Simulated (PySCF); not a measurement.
Gas-phase reaction: 5 SiH₂ + C₄H₆ (butadiene) + CH₄ = 5 H₂CSiH₂

Computed with PySCF (xtb for GFN2) and rigid-rotor harmonic-oscillator thermochemistry at 1 bar. † marks an energy on the PBE0/def2-TZVP geometry and frequencies; other levels use their own. MP2 and CCSD(T) freeze the core. All species are closed-shell singlets. H₂CSiH₂: computed as isolated molecules; such fragments, hydroxides, amides, oligomers or adducts are transient or little studied in the gas. MP2 isn't extrapolated to the basis-set limit; its ΔH°(298 K) is -405.1 kJ in def2-SVP and -471.9 kJ in def2-TZVPP. CCSD(T) isn't extrapolated to the basis-set limit; its ΔH°(298 K) is -334.4 kJ in def2-SVP and -397.1 kJ in def2-TZVPP. The harmonic model lacks anharmonicity and excited electronic states, which grow with temperature; levels with a mode under 35 cm⁻¹ are left out. Internal rotation in C₄H₆ (butadiene) is treated as a harmonic vibration of one conformer, which makes the entropy rough.

```csv
level,"ΔE electronic, kJ","ΔH°(298 K), kJ","ΔS°(298 K), J/K","ΔG°(600 K), kJ"
CCSD(T)/def2-TZVPP†,-415,-397,-275,-234
GFN2-xTB,-264,-258,-247,-114
HF/def2-TZVP†,-267,-249,-275,-87
MP2/def2-SVP†,-423,-405,-275,-242
PBE/def2-TZVP†,-466,-448,-275,-285
PBE0/def2-TZVP,-449,-431,-275,-268
r2SCAN/def2-TZVP†,-524,-506,-275,-343
LDA/def2-TZVP†,-555,-537,-275,-374
```
ΔH° is lowest at LDA/def2-TZVP† and highest at HF/def2-TZVP†. No reference value is set beside these.
